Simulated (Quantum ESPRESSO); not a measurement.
Field gradients of Sr(AlTe2)2 from PBE PAW (JTH datasets; density from pw.x of a modified build of Quantum ESPRESSO, gradients reconstructed from it by a script), 20 Ha, k-mesh 4×4×4 through Γ:

```yaml
crystal:
  lattice:
    - [-4.20317, 4.20317, 3.35928]
    - [4.20317, -4.20317, 3.35928]
    - [4.20317, 4.20317, -3.35928]
  atoms:
    - { symbol: Sr, position: [0.00000, 0.00000, 0.00000] }
    - { symbol: Al, position: [0.00000, 0.50000, 0.50000] }
    - { symbol: Al, position: [0.50000, 0.00000, 0.50000] }
    - { symbol: Te, position: [0.07947, 0.92053, 0.50000] }
    - { symbol: Te, position: [0.92053, 0.42053, 0.84106] }
    - { symbol: Te, position: [0.42053, 0.57947, 0.50000] }
    - { symbol: Te, position: [0.57947, 0.07947, 0.15894] }
```
Geometry: a computed entry of the Materials Project; it was not checked against measured cells. It is Sr(AlTe2)2 in I422; whether this form has been observed was not checked. Stability against distortions was not tested. Forces on the atoms reach 0.18 eV/Å at this level.

Vzz is the sum of three terms, each taken along its main axis: the smooth valence density, the ions (nucleus and frozen core) with the augmentation charges of all other spheres, and the all-electron minus smooth density in the atom's own sphere. The split hangs on the datasets.  Cores are frozen. Against all-electron runs on small test molecules, this scheme's |Vzz| missed by −7 % on Al. Sr, Te had no test against all-electron runs. Spin–orbit coupling is left out, a limit on Te.

```
site                   smooth valence density  ions and other spheres  own sphere  Vzz (a.u.)
---------------------  ----------------------  ----------------------  ----------  ----------
Sr (atom 1)                             0.060                  -0.058           …           …
Al (atoms 2, 3)                         0.001                   0.006           …           …
Te (atoms 4, 5, 6, 7)                   0.014                  -0.039           …           …
```

Complete the blanks.


- Sr (atom 1), own sphere: 0.172
- Sr (atom 1), Vzz (a.u.): 0.174
- Al (atoms 2, 3), own sphere: 0.038
- Al (atoms 2, 3), Vzz (a.u.): 0.044
- Te (atoms 4, 5, 6, 7), own sphere: -2.423
- Te (atoms 4, 5, 6, 7), Vzz (a.u.): -2.449
